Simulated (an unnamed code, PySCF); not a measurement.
Dissociation curve of SMILES CC#C (C3H4), singlet. The C3–H7 bond (C3 also carries C; H7 carries nothing else) is stretched with both fragments frozen at the PBE0/def2-TZVP optimised geometry.

Methods: MRCISD+Q = FIC MRCISD+Q on CASSCF(2,2)/cc-pVTZ, frozen core in the unnamed code; RKS-B3LYP/6-311+G** = restricted B3LYP/6-311+G**, spherical d (PySCF 2.14.0); UKS-B3LYP/LANL2DZ = unrestricted B3LYP/LANL2DZ run with PySCF; RKS-B3LYP/6-31G* = restricted B3LYP/6-31G*, spherical d run with PySCF; RHF/cc-pVTZ (unnamed code).

Energies are in kcal/mol, each relative to the lowest point of its own curve near equilibrium.

```csv
R / Å,MRCISD+Q,RKS-B3LYP/6-311+G**,UKS-B3LYP/LANL2DZ,RKS-B3LYP/6-31G*,RHF
0.84,36.0,35.9,37.9,38.1,34.9
0.91,14.5,14.5,15.5,15.5,13.6
0.95,7.2,7.3,7.9,7.9,6.5
0.99,2.7,2.8,3.1,3.1,2.2
1.04,0.2,0.2,0.3,0.3,0.1
1.06,0.0,0.0,0.0,0.0,0.0
1.09,[?],[?],0.2,0.2,0.6
1.14,2.5,2.4,2.2,2.2,3.2
1.17,4.5,4.4,4.2,4.2,5.5
1.25,11.7,11.7,11.4,11.4,[?]
1.33,20.9,20.9,20.6,20.6,[?]
1.41,31.0,31.2,30.8,30.8,35.6
1.59,54.6,55.4,54.9,54.8,62.9
1.74,73.0,74.8,74.2,74.1,85.3
1.93,92.9,96.9,96.4,96.2,111.5
2.13,109.1,116.8,114.2,116.2,[?]
2.36,121.8,135.4,126.1,135.2,159.9
2.63,130.4,152.3,133.2,152.5,183.0
2.90,134.6,164.9,136.7,165.4,[?]
3.21,136.6,175.3,138.7,176.2,218.2
3.69,137.6,184.5,139.8,186.9,236.7
```

**Question.** Some entries are withheld; supply them.

**Answer.** 
- 1.09, MRCISD+Q: 0.4
- 1.09, RKS-B3LYP/6-311+G**: 0.3
- 1.25, RHF: 13.8
- 1.33, RHF: 24.1
- 2.13, RHF: 135.9
- 2.90, RHF: 201.5

The restricted form behind RKS-B3LYP/6-311+G**, RKS-B3LYP/6-31G*, RHF keeps the bonding electrons paired and can't separate into open-shell fragments. The unrestricted determinant behind UKS-B3LYP/LANL2DZ is spin-contaminated at 2.13 to 3.69 Å (<S²> up to 1.0, against 0.00 for a pure singlet).
